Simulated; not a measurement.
Time series of an NVE run of Li (bcc), cell Li128, begun in the crystal structure [in the run: it stayed crystalline; density 0.53 g/cm³]. Computed with PBE (plane waves, PAW). Free energies are counted from the first row's. On the run's last frame a denser k-mesh moved the forces by 0.007 eV/Å rms, the static pressure by -0.01 GPa and the free energy by -1 meV/atom, which is about how far such values are converged.

| t (fs) | F − F0 (eV) | E_kin (eV) | P (GPa) |
|---|---|---|---|
| 0.0 | 0.000 | 6.652 | 0.07 |
| 24.0 | -0.834 | 7.485 | 0.05 |
| 48.0 | -1.311 | 7.962 | 0.03 |
| 72.0 | -0.335 | 6.986 | 0.07 |
| 96.0 | -0.512 | 7.163 | 0.05 |
| 120.0 | -0.947 | 7.599 | 0.06 |
| 144.0 | -0.171 | 6.822 | 0.06 |
| 168.0 | -0.547 | 7.198 | 0.04 |
| 192.0 | -0.879 | 7.530 | 0.09 |
| 216.0 | -0.907 | 7.558 | 0.08 |
| 240.0 | -0.656 | 7.307 | 0.05 |
| 264.0 | -0.704 | 7.355 | 0.05 |
| 288.0 | -0.127 | 6.779 | 0.07 |
| 312.0 | -0.653 | 7.305 | 0.07 |
| 336.0 | -0.983 | 7.634 | 0.06 |
| 360.0 | -0.996 | 7.647 | 0.04 |
| 384.0 | -0.950 | 7.601 | 0.06 |
| 408.0 | -0.791 | 7.442 | 0.03 |
| 432.0 | 0.253 | 6.399 | 0.07 |
| 456.0 | -0.558 | 7.209 | 0.02 |
| 480.0 | -0.750 | 7.400 | 0.01 |
| 504.0 | -0.356 | 7.008 | 0.04 |
| 528.0 | -0.401 | 7.052 | 0.02 |
| 552.0 | -0.298 | 6.949 | 0.06 |
| 576.0 | -0.840 | 7.490 | 0.07 |
| 600.0 | -0.888 | 7.539 | 0.02 |
| 624.0 | -0.318 | 6.969 | 0.03 |
| 648.0 | -0.458 | 7.110 | 0.05 |
| 672.0 | -0.794 | 7.445 | 0.02 |
| 696.0 | -0.424 | 7.075 | 0.03 |
| 720.0 | -0.692 | 7.343 | 0.03 |
| 744.0 | -0.675 | 7.327 | 0.06 |
| 768.0 | -1.576 | 8.226 | 0.01 |
| 792.0 | -0.733 | 7.384 | 0.04 |
| 816.0 | -0.604 | 7.256 | 0.04 |
| 840.0 | -0.718 | 7.369 | 0.03 |
| 864.0 | -0.149 | 6.801 | 0.07 |
| 888.0 | -1.151 | 7.802 | 0.01 |
| 912.0 | -0.534 | 7.186 | 0.04 |
| 936.0 | -0.578 | 7.230 | 0.01 |
| 960.0 | -0.382 | 7.034 | 0.03 |
| 984.0 | -0.533 | 7.184 | 0.05 |
| 1008.0 | -0.113 | 6.765 | 0.05 |
| 1032.0 | -0.935 | 7.586 | 0.04 |
| 1056.0 | -0.239 | 6.891 | 0.10 |
| 1080.0 | -0.508 | 7.159 | 0.03 |
| 1104.0 | -0.602 | 7.253 | 0.04 |
| 1128.0 | -1.307 | 7.958 | 0.07 |
| 1152.0 | -1.242 | 7.893 | 0.04 |
| 1176.0 | -0.066 | 6.718 | 0.06 |
| 1200.0 | -0.660 | 7.311 | 0.02 |
| 1224.0 | -0.374 | 7.026 | 0.05 |
| 1248.0 | -0.402 | 7.054 | 0.05 |
| 1272.0 | -0.456 | 7.108 | 0.05 |
| 1296.0 | -1.026 | 7.677 | 0.07 |
| 1320.0 | -1.208 | 7.859 | 0.05 |
| 1344.0 | -0.433 | 7.084 | 0.04 |
| 1368.0 | 0.152 | 6.500 | 0.05 |
| 1392.0 | -0.607 | 7.259 | 0.01 |
| 1416.0 | -1.056 | 7.707 | 0.04 |
| 1440.0 | -0.138 | 6.791 | 0.07 |

### Question
Estimate the mean temperature and pressure of the run and judge its energy conservation.

### Answer
With 3N − 3 = 381 degrees of freedom, T = 2⟨E_kin⟩/((3N − 3)k_B) = 443 ± 2 K over all steps; mean pressure 0.05 GPa; F + E_kin drifts by 0.00 meV/atom per ps, negligible against the kinetic energy of 57 meV/atom.
